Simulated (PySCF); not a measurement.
Gas-phase reaction: InI + 2 Cl ⇌ InCl + ICl

Computed with PySCF (xtb for GFN2) and rigid-rotor harmonic-oscillator thermochemistry at 1 bar. † marks an energy on the PBE0/def2-TZVP geometry and frequencies; other levels use their own. CCSD(T) freezes the core. Open shells (unrestricted): Cl (multiplicity 2, electronic degeneracy 6); the rest are closed-shell singlets. GFN2 has no spin-polarisation term. Spin-orbit splitting is ignored; it lowers the true energy and changes the entropy of Cl. B3LYP is the form with VWN-RPA correlation. I, In: scalar-relativistic def2 core potential, no spin-orbit coupling. CCSD(T) isn't extrapolated to the basis-set limit; its ΔH°(298 K) is -239.4 kJ in def2-SVP and -295.3 kJ in def2-TZVPP. The harmonic model lacks anharmonicity and excited electronic states, which grow with temperature; levels with a mode under 35 cm⁻¹ are left out.

ΔH° and ΔS° at 298 K: B3LYP/def2-TZVP† -307 kJ, -109 J/K; BLYP/def2-TZVP† -317 kJ, -109 J/K; CCSD(T)/def2-TZVPP† -295 kJ, -109 J/K; GFN2-xTB -343 kJ, -106 J/K; HF/def2-TZVP† -155 kJ, -109 J/K; M06-2X/def2-TZVP† -317 kJ, -109 J/K.

With the heat capacities included, give log10 K (1 bar) at 500, 800, 1000, 1400, 1600 K from B3LYP/def2-TZVP†, BLYP/def2-TZVP†, CCSD(T)/def2-TZVPP†, GFN2-xTB, HF/def2-TZVP†, M06-2X/def2-TZVP†.


| T (K) | B3LYP/def2-TZVP† | BLYP/def2-TZVP† | CCSD(T)/def2-TZVPP† | GFN2-xTB | HF/def2-TZVP† | M06-2X/def2-TZVP† |
|---|---|---|---|---|---|---|
| 500 | 26.3 | 27.4 | 25.1 | 30.2 | 10.5 | 27.4 |
| 800 | 14.2 | 14.9 | 13.5 | 16.7 | 4.3 | 14.9 |
| 1000 | 10.2 | 10.7 | 9.6 | 12.2 | 2.3 | 10.7 |
| 1400 | 5.6 | 5.9 | 5.1 | 7.0 | -0.1 | 5.9 |
| 1600 | 4.1 | 4.4 | 3.7 | 5.4 | -0.9 | 4.4 |
